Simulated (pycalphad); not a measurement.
All values are pycalphad results on the COST 507 light-alloy database (1999) (1 atm), not direct measurements. These are 1990s assessments: newer ones move some temperatures and phases. Amounts are mole fractions of atoms.

Task: Give the equilibrium state of Sn-4.66Al (wt.%) at 430 K.

Result: bct (Sn), fraction 0.826, with 0.08 Al wt.%; fcc, fraction 0.174, with >99.99 Al wt.%.

Task: Give the equilibrium state of Sn-4.66Al (wt.%) at 510 K.

Result: liquid, fraction 0.841, with 0.50 Al wt.%; fcc, fraction 0.159, with 99.98 Al wt.%.
